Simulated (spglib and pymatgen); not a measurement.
Consider the following.

```cif
data_Cu3Ga
_chemical_formula_sum 'Ga1 Cu3'
_space_group_name_H-M_alt 'P 1'
_space_group_IT_number 1
_cell_length_a 3.64539
_cell_length_b 3.64539
_cell_length_c 3.64539
_cell_angle_alpha 90.000
_cell_angle_beta 90.000
_cell_angle_gamma 90.000
loop_
_space_group_symop_operation_xyz
  'x, y, z'
loop_
_atom_site_label
_atom_site_type_symbol
_atom_site_fract_x
_atom_site_fract_y
_atom_site_fract_z
_atom_site_occupancy
Ga1 Ga 0.00000 0.00000 0.00000 1
Cu1 Cu 0.50000 0.00000 0.50000 1
Cu2 Cu 0.00000 0.50000 0.50000 1
Cu3 Cu 0.50000 0.50000 0.00000 1
```

Task: Find the space group, the conventional cell and the occupied Wyckoff positions.

Result: Cubic, point group m-3m, Pearson symbol cP4, Cu3Au type structure; the primitive cell holds 4 atoms. Sites, in one of the equivalent choices of origin:

Space group Pm-3m (No. 221); a = 3.6454 Å, b = 3.6454 Å, c = 3.6454 Å, α = 90.00°, β = 90.00°, γ = 90.00°

```csv
atom,site,symmetry,x,y,z
Ga,1a,m-3m,0.0000,0.0000,0.0000
Cu,3c,4/mm.m,0.0000,0.5000,0.5000
```

Structure: Materials Project mp-1183995, relaxed with DFT. By spglib and pymatgen, symprec 0.01 Å.
